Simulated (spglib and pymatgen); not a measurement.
# Zn(InS₂)₂: one structure

A powder of Zn(InS2)2 is trigonal.

Simulated powder pattern, Cu Kα1, λ = 1.54056 Å (kinematic, ideal powder, no thermal factors, no anomalous dispersion; the 18 strongest lines at most, above 1 %, up to 2θ = 90°):

| 2θ (°) | I/Imax (%) |
|---|---|
| 6.99 | 41 |
| 21.09 | 100 |
| 26.29 | 59 |
| 26.61 | 29 |
| 27.86 | 94 |
| 28.75 | 27 |
| 32.39 | 58 |
| 35.44 | 18 |
| 40.74 | 55 |
| 42.66 | 25 |
| 46.21 | 75 |
| 48.82 | 42 |
| 51.31 | 54 |
| 54.82 | 14 |
| 63.27 | 14 |
| 64.90 | 15 |
| 69.48 | 14 |
| 87.56 | 15 |

Task: Index the lines and give the lattice centring and cell parameters.

Result: Centring R, a = b = 3.926 Å, c = 37.889 Å, α = β = 90.00°, γ = 120.00°. Lines: 6.99° (0003), 21.09° (0009), 26.29° (1 0 -1 1), 26.61° (0 1 -1 2), 27.86° (1 0 -1 4), 28.75° (0 1 -1 5), 32.39° (0 1 -1 8), 35.44° (1 0 -1 10), 40.74° (1 0 -1 13), 42.66° (0 1 -1 14), 46.21° (1 1 -2 0), 48.82° (0 1 -1 17), 51.31° (1 1 -2 9), 54.82° (0 2 -2 4), 63.27° (0 2 -2 13), 64.90° (1 1 -2 18), 69.48° (2 0 -2 17), 87.56° (1 2 -3 17). The structure behind the pattern has space group R3m, hexagonal axes (No. 160); the lines alone need not fix it.

Structure: Materials Project mp-541937, relaxed with DFT. (spglib and pymatgen; tolerance 0.01 Å.)
